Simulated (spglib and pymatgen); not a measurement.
## BaInCo4O7 in P6₃mc

Space group P6₃mc (No. 186); a = b = 6.293 Å, c = 10.311 Å, α = β = 90.00°, γ = 120.00°

```tsv
atom	site	symmetry	x	y	z
Ba	2b	3m.	0.6667	0.3333	0.4953
In	2b	3m.	0.3333	0.6667	0.3751
Co	6c	.m.	0.3404	0.1702	0.1864
Co	2a	3m.	0.0000	0.0000	0.4390
O	6c	.m.	0.1680	0.3361	0.4991
O	2a	3m.	0.0000	0.0000	0.2482
O	6c	.m.	0.0012	0.5006	0.2541
```

In the conventional cell, repeated periodically, the Ba atom at (0.6667, 0.3333, 0.4953) of the first cell is removed; no atom relaxes.

Task: Give the symmetry of the changed crystal and its independent sites.

Result: Trigonal, point group 3m (order 6, from 12), Pearson symbol hP25. Sites in one of the equivalent settings:

Space group P3m1 (No. 156); a = 6.2925 Å, b = 6.2925 Å, c = 10.3107 Å, α = 90.00°, β = 90.00°, γ = 120.00°

```json
[
 {"atom": "Ba", "site": "1b", "symmetry": "3m.", "x": "0.3333", "y": "0.6667", "z": "0.9953"},
 {"atom": "In", "site": "1b", "symmetry": "3m.", "x": "0.3333", "y": "0.6667", "z": "0.3751"},
 {"atom": "In", "site": "1c", "symmetry": "3m.", "x": "0.6667", "y": "0.3333", "z": "0.8751"},
 {"atom": "Co", "site": "3d", "symmetry": ".m.", "x": "0.1702", "y": "0.3404", "z": "0.6864"},
 {"atom": "Co", "site": "3d", "symmetry": ".m.", "x": "0.3404", "y": "0.1702", "z": "0.1864"},
 {"atom": "Co", "site": "1a", "symmetry": "3m.", "x": "0.0000", "y": "0.0000", "z": "0.9390"},
 {"atom": "Co", "site": "1a", "symmetry": "3m.", "x": "0.0000", "y": "0.0000", "z": "0.4390"},
 {"atom": "O", "site": "3d", "symmetry": ".m.", "x": "0.1680", "y": "0.3361", "z": "0.4991"},
 {"atom": "O", "site": "3d", "symmetry": ".m.", "x": "0.3361", "y": "0.1680", "z": "0.9991"},
 {"atom": "O", "site": "1a", "symmetry": "3m.", "x": "0.0000", "y": "0.0000", "z": "0.2482"},
 {"atom": "O", "site": "1a", "symmetry": "3m.", "x": "0.0000", "y": "0.0000", "z": "0.7482"},
 {"atom": "O", "site": "3d", "symmetry": ".m.", "x": "0.5006", "y": "0.0012", "z": "0.7541"},
 {"atom": "O", "site": "3d", "symmetry": ".m.", "x": "0.0012", "y": "0.5006", "z": "0.2541"}
]
```

The structure is the DFT-relaxed one (GGA, GGA+U or r2SCAN) of Materials Project entry mp-22402. Analysis: spglib and pymatgen, 0.01 Å.
